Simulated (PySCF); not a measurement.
Gas-phase reaction: 2 H2BNH2 + 4 B → 6 BH + N2H2

Computed with PySCF and rigid-rotor harmonic-oscillator thermochemistry at 1 bar. † marks an energy on the PBE0/def2-TZVP geometry and frequencies; other levels use their own. 6-31G* has spherical d functions here. Open shells (unrestricted): B (multiplicity 2); the rest are closed-shell singlets. Spin-orbit splitting is ignored; it lowers the true energy and changes the entropy of B. B3LYP is the form with VWN-RPA correlation. H2BNH2: computed as isolated molecules; such fragments, hydroxides, amides, oligomers or adducts are transient or little studied in the gas.

B3LYP/6-31G* gives ΔH°(298 K) = 794 kJ.

Question: What do ωB97M-V/def2-TZVP†, B3LYP/def2-TZVP†, r2SCAN/def2-TZVP† give?

Answer: ωB97M-V/def2-TZVP†: 754 kJ; B3LYP/def2-TZVP†: 794 kJ; r2SCAN/def2-TZVP†: 909 kJ. For scale, ΔH°(298 K) is 794 kJ at this level, 754 kJ at ωB97M-V/def2-TZVP†, and runs from 196 to 909 kJ over the 20 levels computed († marks an energy on the PBE0/def2-TZVP geometry).
